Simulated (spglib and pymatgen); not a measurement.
Ba₂TmReO₆ in Fm-3m

Space group Fm-3m (No. 225); a = b = c = 8.412 Å, α = β = γ = 90.00°

```json
[
 {"atom": "Ba", "site": "8c", "symmetry": "-43m", "x": "0.2500", "y": "0.2500", "z": "0.2500"},
 {"atom": "Tm", "site": "4b", "symmetry": "m-3m", "x": "0.5000", "y": "0.5000", "z": "0.5000"},
 {"atom": "Re", "site": "4a", "symmetry": "m-3m", "x": "0.0000", "y": "0.0000", "z": "0.0000"},
 {"atom": "O", "site": "24e", "symmetry": "4m.m", "x": "0.0000", "y": "0.0000", "z": "0.2370"}
]
```

Q: Decompose the zone-centre vibrations into irreducible representations and say which are IR or Raman active.

A: Point group m-3m, 10 atoms in the primitive cell, 30 modes. Γ = A1g + Eg + T1g + 2T2g + 5T1u + T2u. Acoustic: T1u. IR active: 4T1u. Raman active: A1g + Eg + 2T2g. Silent: T1g + T2u. (Labels as in phonopy's character tables, standard setting.)

Structure: Materials Project mp-13934, relaxed with DFT. Worked out with spglib and pymatgen to 0.01 Å.
